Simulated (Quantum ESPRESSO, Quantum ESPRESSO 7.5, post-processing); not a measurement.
# Complex bands of KSrCl3 (cubic perovskite type) under compression and tension

How does squeezing or stretching KSrCl3 (cubic perovskite type) change its quality as a tunnel barrier?

Calculated with Quantum ESPRESSO 7.5; plane-wave DFT, PBE, GBRV ultrasoft pseudopotentials.

Report form: the programs' logs are mostly left out.

The structure was built from a prototype and need not be the compound's stable phase.

### 1. The structure

Symmetry: Pm-3m, No. 221, cubic system. The conventional cell has a = 5.331 Å, b = 5.331 Å, c = 5.331 Å, α = 90.00°, β = 90.00°, γ = 90.00°. Nearest to K lie 12 Cl at 3.77 Å. Cl has 2 Sr at 2.67 Å and 4 K at 3.77 Å nearest. Sr has 6 Cl at 2.67 Å nearest. Farther neighbours and most contacts between anions are not listed.

### 2. Self-consistent run, a = 5.331 Å

pwcond needs a cell whose third axis lies along the current and stands perpendicular to the other two.

The input, a0.scf.in:

```
&control
  prefix = 'a0.scf'
  outdir = './out'
  pseudo_dir = './pseudo'
  calculation = 'scf'
  tprnfor = .true.
/
&system
  ibrav = 0
  nat = 5
  ntyp = 3
  ecutwfc = 40
  ecutrho = 200
  occupations = 'fixed'
  nbnd = 24
/
&electrons
  conv_thr = 1e-09
  mixing_beta = 0.6
  electron_maxstep = 120
/
ATOMIC_SPECIES
  K   39.0983  k_pbe_v1.4.uspp.F.UPF
  Cl  35.4500  cl_pbe_v1.4.uspp.F.UPF
  Sr  87.6200  sr_pbe_v1.uspp.F.UPF
CELL_PARAMETERS angstrom
  5.33100000000000 0.00000000000000 0.00000000000000
  0.00000000000000 5.33100000000000 0.00000000000000
  0.00000000000000 0.00000000000000 5.33100000000000
ATOMIC_POSITIONS crystal
  K   0.000000000000 0.000000000000 0.000000000000
  Cl  0.500000000000 0.500000000000 0.000000000000
  Sr  0.500000000000 0.500000000000 0.500000000000
  Cl  0.500000000000 0.000000000000 0.500000000000
  Cl  0.000000000000 0.500000000000 0.500000000000
K_POINTS automatic
  6 6 6 0 0 0
```

Run with:

```console
OMP_NUM_THREADS=1 mpirun -n 4 pw.x -nk 4 -in a0.scf.in > a0.scf.out
```

It took 13 s on 4 MPI ranks of Intel Xeon Platinum 8488C (Sapphire Rapids), shared host; peak memory 0.49 GiB; 49 s of CPU time.

This step gave:

```
free energy                          : -3099.1403 eV
valence top, on the run's zero       : 1.907 eV
conduction bottom, on the run's zero : 6.721 eV
gap by band count                    : 4.815 eV
```

### 3. Complex bands with pwcond.x, a = 5.331 Å

ikind = 0 solves one period of the crystal for all kz, real and complex, at each energy and k across. ewind and epsproj trim the two-dimensional plane-wave basis; nz1 sets the subslabs.

The input, a0.cbs.in:

```
&inputcond
  outdir = './out'
  prefixl = 'a0.scf'
  band_file = 'a0.cbs'
  ikind = 0
  ewind = 4.0
  epsproj = 1e-05
  nz1 = 7
  energy0 = 7.02
  denergy = -0.27
/
3
  0.00000000 0.00000000 1.00000000
  0.50000000 0.00000000 1.00000000
  0.50000000 0.50000000 1.00000000
31
```

Run with:

```console
OMP_NUM_THREADS=1 mpirun -n 4 pwcond.x -in a0.cbs.in > a0.cbs.out
```

Run time: 5 min. Hardware: 4 MPI ranks; peak memory 0.47 GiB; 20 min of CPU time.

Read from the output:

* peak of the smallest κ at the zone centre: 0.33 Å⁻¹
* energy of the peak at the zone centre: 2.7 eV
* peak of the smallest κ at (1/2, 0): 0.36 Å⁻¹
* peak of the smallest κ at (1/2, 1/2): 0.374 Å⁻¹

K across = (0, 0) in the cell's reciprocal vectors; values within 0.0025 1/Å of each other count once, columns are sorted by size at each energy, a dash where no further value was kept. Table of Im kz of the slowest decaying states by energy, zero at the highest filled level of the SCF mesh:

```tsv
energy (eV)	decay 1 (Å⁻¹)	decay 2 (Å⁻¹)	decay 3 (Å⁻¹)
-1.08	0.181	0.493	1.09
-0.81	0.297	0.348	1.09
-0.54	0.106	0.13	0.427
-0.27	0.402	0.408	0.474
0.00	0.104	0.279	0.498
0.27	0.177	0.394	0.523
0.54	0.219	0.446	0.536
0.81	0.25	0.477	0.542
1.08	0.272	0.497	0.545
1.35	0.29	0.51	0.543
1.62	0.304	0.517	0.539
1.89	0.315	0.52	0.531
2.16	0.322	0.519	0.632
2.43	0.328	0.508	0.515
2.70	0.33	0.493	0.508
3.24	0.327	0.458	0.487
3.51	0.318	0.438	0.472
3.78	0.301	0.419	0.455
4.05	0.274	0.403	0.435
4.32	0.231	0.39	0.411
4.59	0.161	0.379	0.384
4.86	0.353	0.369	0.505
5.13	0.315	0.36	0.481
5.40	0.27	0.351	0.453
5.67	0.21	0.342	0.421
5.94	0.115	0.246	0.331
6.21	0.319	0.34	0.431
6.48	0.208	0.285	0.303
6.75	0.034	0.21	0.261
7.02	0.062	0.08	0.283
```

K across = (1/2, 0) in the cell's reciprocal vectors; values within 0.0025 1/Å of each other count once, columns are sorted by size at each energy, a dash where no further value was kept. The Im kz of the slowest decaying states by energy, zero at the highest filled level of the SCF mesh:

```tsv
energy (eV)	decay 1 (Å⁻¹)	decay 2 (Å⁻¹)	decay 3 (Å⁻¹)
-1.08	0.035	0.427	0.508
-0.81	0.079	0.248	0.301
-0.27	0.572	0.676	0.875
0.00	0.07	0.144	0.297
0.54	0.242	0.453	0.466
0.81	0.27	0.487	0.642
1.35	0.309	0.523	0.665
1.62	0.322	0.531	0.67
1.89	0.333	0.535	0.671
2.43	0.349	0.532	0.666
2.70	0.354	0.527	0.661
3.24	0.359	0.508	0.643
3.51	0.36	0.495	0.632
4.05	0.358	0.461	0.603
4.32	0.355	0.441	0.586
4.59	0.351	0.417	0.567
5.13	0.337	0.358	0.521
5.40	0.321	0.328	0.494
5.94	0.217	0.298	0.424
6.21	0.127	0.273	0.377
6.75	0.143	0.329	0.438
7.02	0.305	0.391	0.559
```

K across = (1/2, 1/2) in the cell's reciprocal vectors; values within 0.0025 1/Å of each other count once, columns are sorted by size at each energy, a dash where no further value was kept. Table of Im kz of the slowest decaying states by energy, zero at the highest filled level of the SCF mesh:

```tsv
energy (eV)	decay 1 (Å⁻¹)	decay 2 (Å⁻¹)	decay 3 (Å⁻¹)
-1.08	0.589	0.932	1.01
-0.81	0.635	0.961	1.08
-0.27	0.135	0.688	0.864
0.00	0.024	0.064	0.198
0.54	0.269	0.408	0.717
0.81	0.292	0.501	0.719
1.35	0.326	0.715	0.735
1.62	0.338	0.709	0.74
1.89	0.348	0.702	0.741
2.43	0.363	0.68	0.737
2.70	0.367	0.666	0.732
3.24	0.373	0.632	0.717
3.51	0.374	0.612	0.707
4.05	0.372	0.564	0.683
4.32	0.37	0.536	0.668
4.59	0.367	0.504	0.653
5.13	0.357	0.428	0.616
5.40	0.35	0.38	0.595
5.94	0.245	0.334	0.547
6.21	0.118	0.324	0.518
6.75	0.299	0.435	0.449
7.02	0.285	0.362	0.405
```

### 4. SCF with pw.x, a = 5.501 Å

a1.scf.in is the input of step 2 with these lines changed:

```diff
@@ -1,3 +1,3 @@
 &control
-  prefix = 'a0.scf'
+  prefix = 'a1.scf'
   outdir = './out'
@@ -26,5 +26,5 @@
 CELL_PARAMETERS angstrom
-  5.33100000000000 0.00000000000000 0.00000000000000
-  0.00000000000000 5.33100000000000 0.00000000000000
-  0.00000000000000 0.00000000000000 5.33100000000000
+  5.50100000000000 0.00000000000000 0.00000000000000
+  0.00000000000000 5.50100000000000 0.00000000000000
+  0.00000000000000 0.00000000000000 5.50100000000000
 ATOMIC_POSITIONS crystal
```

Run with:

```console
OMP_NUM_THREADS=1 mpirun -n 4 pw.x -nk 4 -in a1.scf.in > a1.scf.out
```

Run time: 15 s. Hardware: 4 MPI ranks; peak memory 0.52 GiB; 58 s of CPU time.

This step gave:

```
free energy                          : -3099.5152 eV
valence top, on the run's zero       : 1.200 eV
conduction bottom, on the run's zero : 5.828 eV
gap by band count                    : 4.628 eV
```

### 5. Complex band structure, a = 5.501 Å

a1.cbs.in is the input of step 3 with these lines changed:

```diff
@@ -2,4 +2,4 @@
   outdir = './out'
-  prefixl = 'a0.scf'
-  band_file = 'a0.cbs'
+  prefixl = 'a1.scf'
+  band_file = 'a1.cbs'
   ikind = 0
```

Run with:

```console
OMP_NUM_THREADS=1 mpirun -n 4 pwcond.x -in a1.cbs.in > a1.cbs.out
```

Elapsed: 5.8 min, on 4 MPI ranks; peak memory 0.47 GiB; 23 min of CPU time.

Read from the output:

| Quantity | Value |
| --- | --- |
| peak of the smallest κ at the zone centre | 0.337 Å⁻¹ |
| energy of the peak at the zone centre | 2.43 eV |
| peak of the smallest κ at (1/2, 0) | 0.369 Å⁻¹ |
| peak of the smallest κ at (1/2, 1/2) | 0.384 Å⁻¹ |

K across = (0, 0) in the cell's reciprocal vectors; values within 0.0025 1/Å of each other count once, columns are sorted by size at each energy, a dash where no further value was kept. Im kz of the slowest decaying states against energy, zero at the highest filled level of the SCF mesh:

```tsv
energy (eV)	decay 1 (Å⁻¹)	decay 2 (Å⁻¹)	decay 3 (Å⁻¹)
-1.08	0.101	0.221	0.566
-0.81	0.079	0.328	0.427
-0.27	0.383	0.478	0.608
0.00	0.141	0.319	0.498
0.54	0.244	0.464	0.545
0.81	0.271	0.495	0.552
1.35	0.308	0.529	0.552
1.62	0.32	0.537	0.547
1.89	0.328	0.538	0.648
2.43	0.337	0.513	0.535
2.70	0.337	0.497	0.528
3.24	0.325	0.46	0.507
3.51	0.311	0.441	0.492
4.05	0.248	0.407	0.455
4.32	0.189	0.394	0.432
4.59	0.069	0.382	0.405
5.13	0.336	0.361	0.492
5.40	0.291	0.35	0.463
5.94	0.145	0.298	0.324
6.21	0.309	0.348	0.446
6.75	0.215	0.254	0.305
7.02	0.056	0.076	0.272
```

### 6. Ground state, a = 5.671 Å

a2.scf.in is the input of step 4 with these lines changed:

```diff
@@ -1,3 +1,3 @@
 &control
-  prefix = 'a1.scf'
+  prefix = 'a2.scf'
   outdir = './out'
@@ -26,5 +26,5 @@
 CELL_PARAMETERS angstrom
-  5.50100000000000 0.00000000000000 0.00000000000000
-  0.00000000000000 5.50100000000000 0.00000000000000
-  0.00000000000000 0.00000000000000 5.50100000000000
+  5.67100000000000 0.00000000000000 0.00000000000000
+  0.00000000000000 5.67100000000000 0.00000000000000
+  0.00000000000000 0.00000000000000 5.67100000000000
 ATOMIC_POSITIONS crystal
```

Run with:

```console
OMP_NUM_THREADS=1 mpirun -n 4 pw.x -nk 4 -in a2.scf.in > a2.scf.out
```

Wall time 16 s (4 MPI ranks); peak memory 0.43 GiB.

This step gave:

```
free energy                          : -3099.6276 eV
valence top, on the run's zero       : 0.5896 eV
conduction bottom, on the run's zero : 5.038 eV
gap by band count                    : 4.449 eV
```

The run needed 9 iterations to bring the estimated error under 1e-09 Ry.

### 7. Complex band structure, a = 5.671 Å

a2.cbs.in is the input of step 5 with these lines changed:

```diff
@@ -2,4 +2,4 @@
   outdir = './out'
-  prefixl = 'a1.scf'
-  band_file = 'a1.cbs'
+  prefixl = 'a2.scf'
+  band_file = 'a2.cbs'
   ikind = 0
```

Run with:

```console
OMP_NUM_THREADS=1 mpirun -n 4 pwcond.x -in a2.cbs.in > a2.cbs.out
```

It took 6.3 min on 4 MPI ranks; peak memory 0.49 GiB.

Numbers from this step:

| Item | Value |
| --- | --- |
| peak of the smallest κ at the zone centre | 0.343 Å⁻¹ |
| peak of the smallest κ at (1/2, 0) | 0.375 Å⁻¹ |
| peak of the smallest κ at (1/2, 1/2) | 0.394 Å⁻¹ |

K across = (0, 0) in the cell's reciprocal vectors; values within 0.0025 1/Å of each other count once, columns are sorted by size at each energy, a dash where no further value was kept. Im kz of the slowest decaying states against energy, zero at the highest filled level of the SCF mesh:

```tsv
energy (eV)	decay 1 (Å⁻¹)	decay 2 (Å⁻¹)	decay 3 (Å⁻¹)
-1.08	0.196	0.335	0.622
-0.81	0.138	0.302	0.508
-0.54	0.243	0.418	0.943
-0.27	0.347	0.481	0.588
0.00	0.164	0.337	0.497
0.27	0.225	0.427	0.54
0.54	0.263	0.479	0.554
0.81	0.289	0.512	0.561
1.08	0.308	0.533	0.562
1.35	0.322	0.547	0.56
1.62	0.332	0.554	0.66
1.89	0.339	0.544	0.558
2.16	0.342	0.532	0.557
2.43	0.343	0.517	0.553
2.70	0.34	0.5	0.546
3.24	0.319	0.462	0.524
3.51	0.298	0.443	0.509
3.78	0.265	0.425	0.492
4.05	0.214	0.409	0.471
4.32	0.126	0.395	0.448
4.59	0.382	0.42	0.548
4.86	0.369	0.388	0.525
5.13	0.35	0.356	0.499
5.40	0.303	0.343	0.469
5.67	0.243	0.328	0.435
5.94	0.153	0.308	0.312
6.21	0.035	0.293	0.349
6.48	0.231	0.269	0.289
6.75	0.205	0.229	0.319
7.02	0.257	0.347	0.774
```

K across = (1/2, 0) in the cell's reciprocal vectors; values within 0.0025 1/Å of each other count once, columns are sorted by size at each energy, a dash where no further value was kept. The Im kz of the slowest decaying states by energy, zero at the highest filled level of the SCF mesh:

```tsv
energy (eV)	decay 1 (Å⁻¹)	decay 2 (Å⁻¹)	decay 3 (Å⁻¹)
-1.08	0.492	0.57	0.712
-0.81	0.017	0.178	0.394
-0.27	0.058	0.087	0.538
0.00	0.064	0.204	0.34
0.54	0.291	0.487	0.525
0.81	0.315	0.521	0.659
1.35	0.347	0.558	0.682
1.62	0.357	0.567	0.686
1.89	0.365	0.571	0.686
2.43	0.374	0.568	0.678
2.70	0.375	0.562	0.67
3.24	0.374	0.542	0.648
3.51	0.371	0.528	0.634
4.05	0.36	0.493	0.599
4.32	0.352	0.471	0.577
4.59	0.342	0.447	0.553
5.13	0.314	0.385	0.49
5.40	0.292	0.345	0.414
5.94	0.123	0.215	0.233
6.21	0.124	0.132	0.361
6.75	0.08	0.298	0.336
7.02	0.158	0.227	0.267
```

K across = (1/2, 1/2) in the cell's reciprocal vectors; values within 0.0025 1/Å of each other count once, columns are sorted by size at each energy, a dash where no further value was kept. The Im kz of the slowest decaying states by energy, zero at the highest filled level of the SCF mesh:

```tsv
energy (eV)	decay 1 (Å⁻¹)	decay 2 (Å⁻¹)	decay 3 (Å⁻¹)
-1.08	0.448	0.879	0.893
-0.81	0.576	0.929	1.02
-0.54	0.132	0.638	0.957
-0.27	0.218	0.676	0.902
0.00	0.029	0.116	0.266
0.27	0.299	0.326	0.715
0.54	0.323	0.458	0.724
0.81	0.342	0.571	0.729
1.08	0.357	0.725	0.73
1.35	0.368	0.728	0.734
1.62	0.377	0.722	0.739
1.89	0.384	0.715	0.74
2.16	0.389	0.705	0.738
2.43	0.392	0.692	0.734
2.70	0.393	0.678	0.727
3.24	0.392	0.642	0.709
3.51	0.39	0.62	0.698
3.78	0.386	0.595	0.684
4.05	0.382	0.568	0.669
4.32	0.376	0.537	0.652
4.59	0.368	0.502	0.634
4.86	0.36	0.461	0.613
5.13	0.35	0.413	0.59
5.40	0.339	0.353	0.565
5.67	0.274	0.326	0.536
5.94	0.141	0.311	0.503
6.21	0.294	0.465	0.517
6.48	0.274	0.42	0.457
6.75	0.093	0.25	0.361
7.02	0.197	0.219	0.271
```

### 8. SCF with pw.x, a = 5.841 Å

a3.scf.in is the input of step 6 with these lines changed:

```diff
@@ -1,3 +1,3 @@
 &control
-  prefix = 'a2.scf'
+  prefix = 'a3.scf'
   outdir = './out'
@@ -26,5 +26,5 @@
 CELL_PARAMETERS angstrom
-  5.67100000000000 0.00000000000000 0.00000000000000
-  0.00000000000000 5.67100000000000 0.00000000000000
-  0.00000000000000 0.00000000000000 5.67100000000000
+  5.84100000000000 0.00000000000000 0.00000000000000
+  0.00000000000000 5.84100000000000 0.00000000000000
+  0.00000000000000 0.00000000000000 5.84100000000000
 ATOMIC_POSITIONS crystal
```

Run with:

```console
OMP_NUM_THREADS=1 mpirun -n 4 pw.x -nk 4 -in a3.scf.in > a3.scf.out
```

Run time: 17 s. Hardware: 4 MPI ranks; peak memory 0.56 GiB; 67 s of CPU time.

Read from the output:

* free energy: -3099.5479 eV
* valence top, on the run's zero: 0.06240 eV
* conduction bottom, on the run's zero: 4.338 eV
* gap by band count: 4.275 eV

### 9. Complex bands with pwcond.x, a = 5.841 Å

a3.cbs.in is the input of step 7 with these lines changed:

```diff
@@ -2,4 +2,4 @@
   outdir = './out'
-  prefixl = 'a2.scf'
-  band_file = 'a2.cbs'
+  prefixl = 'a3.scf'
+  band_file = 'a3.cbs'
   ikind = 0
```

Run with:

```console
OMP_NUM_THREADS=1 mpirun -n 4 pwcond.x -in a3.cbs.in > a3.cbs.out
```

It took 7 min on 4 MPI ranks; peak memory 0.51 GiB.

Read from the output:

- peak of the smallest κ at the zone centre: 0.347 Å⁻¹
- energy of the peak at the zone centre: 2.16 eV
- peak of the smallest κ at (1/2, 0): 0.381 Å⁻¹
- peak of the smallest κ at (1/2, 1/2): 0.401 Å⁻¹

K across = (0, 0) in the cell's reciprocal vectors; values within 0.0025 1/Å of each other count once, columns are sorted by size at each energy, a dash where no further value was kept. Im kz of the slowest decaying states against energy, zero at the highest filled level of the SCF mesh:

```tsv
energy (eV)	decay 1 (Å⁻¹)	decay 2 (Å⁻¹)	decay 3 (Å⁻¹)
-1.08	0.321	0.419	0.666
-0.81	0.156	0.218	0.271
-0.27	0.292	0.482	0.491
0.00	0.18	0.346	0.496
0.54	0.278	0.493	0.562
0.81	0.303	0.527	0.569
1.35	0.333	0.563	0.567
1.62	0.341	0.56	0.571
1.89	0.346	0.549	0.574
2.43	0.345	0.52	0.569
2.70	0.339	0.502	0.562
3.24	0.309	0.462	0.539
3.51	0.281	0.443	0.523
4.05	0.167	0.408	0.484
4.32	0.392	0.459	0.575
4.59	0.378	0.431	0.553
5.13	0.348	0.357	0.502
5.40	0.308	0.331	0.471
5.94	0.031	0.14	0.28
6.21	0.269	0.343	0.457
6.75	0.177	0.188	0.322
7.02	0.055	0.128	0.236
```

### 10. SCF with pw.x, a = 6.012 Å

a4.scf.in is the input of step 8 with these lines changed:

```diff
@@ -1,3 +1,3 @@
 &control
-  prefix = 'a3.scf'
+  prefix = 'a4.scf'
   outdir = './out'
@@ -26,5 +26,5 @@
 CELL_PARAMETERS angstrom
-  5.84100000000000 0.00000000000000 0.00000000000000
-  0.00000000000000 5.84100000000000 0.00000000000000
-  0.00000000000000 0.00000000000000 5.84100000000000
+  6.01200000000000 0.00000000000000 0.00000000000000
+  0.00000000000000 6.01200000000000 0.00000000000000
+  0.00000000000000 0.00000000000000 6.01200000000000
 ATOMIC_POSITIONS crystal
```

Run with:

```console
OMP_NUM_THREADS=1 mpirun -n 4 pw.x -nk 4 -in a4.scf.in > a4.scf.out
```

Wall time 18 s (4 MPI ranks); peak memory 0.47 GiB; 72 s of CPU time.

This step gave:

- free energy: -3099.3277 eV
- valence top, on the run's zero: -0.3964 eV
- conduction bottom, on the run's zero: 3.709 eV
- gap by band count: 4.105 eV

### 11. Complex band structure, a = 6.012 Å

a4.cbs.in is the input of step 9 with these lines changed:

```diff
@@ -2,4 +2,4 @@
   outdir = './out'
-  prefixl = 'a3.scf'
-  band_file = 'a3.cbs'
+  prefixl = 'a4.scf'
+  band_file = 'a4.cbs'
   ikind = 0
```

Run with:

```console
OMP_NUM_THREADS=1 mpirun -n 4 pwcond.x -in a4.cbs.in > a4.cbs.out
```

The job ended after 8 min (4 MPI ranks; peak memory 0.53 GiB; 32 min of CPU time).

Numbers from this step:

- peak of the smallest κ at the zone centre: 0.35 Å⁻¹
- energy of the peak at the zone centre: 1.89 eV
- peak of the smallest κ at (1/2, 0): 0.385 Å⁻¹
- peak of the smallest κ at (1/2, 1/2): 0.407 Å⁻¹

K across = (0, 0) in the cell's reciprocal vectors; values within 0.0025 1/Å of each other count once, columns are sorted by size at each energy, a dash where no further value was kept. The Im kz of the slowest decaying states by energy, zero at the highest filled level of the SCF mesh:

```tsv
energy (eV)	decay 1 (Å⁻¹)	decay 2 (Å⁻¹)	decay 3 (Å⁻¹)
-1.08	0.408	0.486	0.703
-0.81	0.149	0.235	0.32
-0.27	0.171	0.184	0.481
0.00	0.193	0.351	0.493
0.54	0.291	0.506	0.569
0.81	0.314	0.541	0.576
1.35	0.341	0.573	0.578
1.62	0.348	0.565	0.585
1.89	0.35	0.553	0.588
2.43	0.344	0.522	0.582
2.70	0.335	0.502	0.575
3.24	0.295	0.461	0.551
3.51	0.257	0.44	0.534
4.05	0.085	0.403	0.493
4.32	0.386	0.467	0.579
4.59	0.369	0.437	0.556
5.13	0.334	0.358	0.501
5.40	0.304	0.314	0.468
5.94	0.092	0.188	0.266
6.21	0.173	0.235	0.327
6.75	0.022	0.101	0.11
7.02	0.148	0.154	0.189
```

### 12. The series side by side

Energy, gap and decay by lattice constant:

```tsv
a (Å)	energy over the lowest (eV a cell)	gap on the mesh (eV)	slowest κ at mid-gap (1/Å)	at k across	peak of κ at the zone centre (1/Å)
5.331	0.487	4.81	0.327	the zone centre	0.330
5.501	0.112	4.63	0.336	the zone centre	0.337
5.671	0.000	4.45	0.342	the zone centre	0.343
5.841	0.080	4.28	0.347	the zone centre	0.347
6.012	0.300	4.11	0.349	the zone centre	0.350
```

### 13. Worked from the printed numbers

Through 10 Å of barrier T ∝ exp(−2κd) is exp(−20 × 0.327) = 0.0014 at a = 5.331 Å and exp(−20 × 0.349) = 0.00093 at 6.012 Å, interfaces aside.

### 14. Outcome

| Item | Value |
| --- | --- |
| lattice constant of least energy | 5.677 Å |
| at a = 5.331 Å: gap, slowest decay at mid-gap | 4.81 eV, 0.327 1/Å |
| at a = 5.501 Å: gap, slowest decay at mid-gap | 4.63 eV, 0.336 1/Å |
| at a = 5.671 Å: gap, slowest decay at mid-gap | 4.45 eV, 0.342 1/Å |
| at a = 5.841 Å: gap, slowest decay at mid-gap | 4.28 eV, 0.347 1/Å |
| at a = 6.012 Å: gap, slowest decay at mid-gap | 4.11 eV, 0.349 1/Å |

**Reading.** At a = 5.671 Å, the point nearest the energy minimum, the gap is 4.45 eV and the slowest state decays with κ = 0.342 1/Å at mid-gap (PBE, GBRV ultrasoft). A third-order Birch-Murnaghan fit puts the least energy at a = 5.677 Å. As the lattice grows from 5.33 to 6.01 Å the gap falls (4.81 to 4.11 eV) and the slowest decay at mid-gap rises (0.327 to 0.349 1/Å). Of the three points across the current, the slowest decay belongs to the zone centre throughout. In a two-band model κ at mid-gap is 0.5123 √(m* E_g/4) with m* in electron masses; the values here ask for m* of 0.34 to 0.45, while κ/E_g runs from 0.068 to 0.085 1/(Å eV). κ at mid-gap is interpolated between grid points. Where the gap is indirect this mass is a fitting number, not a band mass. The cubic structure is imposed; its stability was not tested, and many such compounds tilt or take other structures. Only three points across the current were solved, and the gap is that of the SCF mesh. A semilocal gap is too small, and so are decay constants deep inside it. Spin-orbit coupling is left out; depending on the atoms that carry the levels of interest, it can split and shift them by tens to hundreds of meV.

[Logs are printed without paths, hosts, clocks, repeated set-up lines and the standing remarks that a program may print on its own settings, such as how far it seeks lower states.]

[Hosts, paths, dates, database ids (printed as entryN), source tags and the programs' standing remarks are cut or masked in the printed files.]

[Maps of the electrostatic potential energy from the unnamed code leave out the sawtooth potential of an applied field or a dipole correction, so their vacuum need not be flat; planar profiles and work functions include it.]
